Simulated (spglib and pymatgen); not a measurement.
TmMn$_{6}$(Sn$_{2}$Ge)$_{2}$ in P6/mmm

Space group P6/mmm (No. 191); a = 5.3380 Å, b = 5.3380 Å, c = 8.6412 Å, α = 90.00°, β = 90.00°, γ = 120.00°

```
atom  site  symmetry       x       y       z
----  ----  --------  ------  ------  ------
Tm      1a     6/mmm  0.0000  0.0000  0.0000
Mn      6i       2mm  0.5000  0.5000  0.2326
Sn      2d      -6m2  0.3333  0.6667  0.5000
Sn      2e       6mm  0.0000  0.0000  0.3339
Ge      2c      -6m2  0.3333  0.6667  0.0000
```

Problem. List all atoms of the conventional cell.

Solution. 13 atoms, in fractional coordinates:

| atom | x | y | z |
|---|---|---|---|
| Tm | 0.0000 | 0.0000 | 0.0000 |
| Mn | 0.0000 | 0.5000 | 0.2326 |
| Mn | 0.0000 | 0.5000 | 0.7674 |
| Mn | 0.5000 | 0.0000 | 0.2326 |
| Mn | 0.5000 | 0.0000 | 0.7674 |
| Mn | 0.5000 | 0.5000 | 0.2326 |
| Mn | 0.5000 | 0.5000 | 0.7674 |
| Sn | 0.3333 | 0.6667 | 0.5000 |
| Sn | 0.6667 | 0.3333 | 0.5000 |
| Sn | 0.0000 | 0.0000 | 0.3339 |
| Sn | 0.0000 | 0.0000 | 0.6661 |
| Ge | 0.3333 | 0.6667 | 0.0000 |
| Ge | 0.6667 | 0.3333 | 0.0000 |

The structure is the DFT-relaxed one (GGA, GGA+U or r2SCAN) of Materials Project entry mp-1207690. (spglib and pymatgen; tolerance 0.01 Å.)
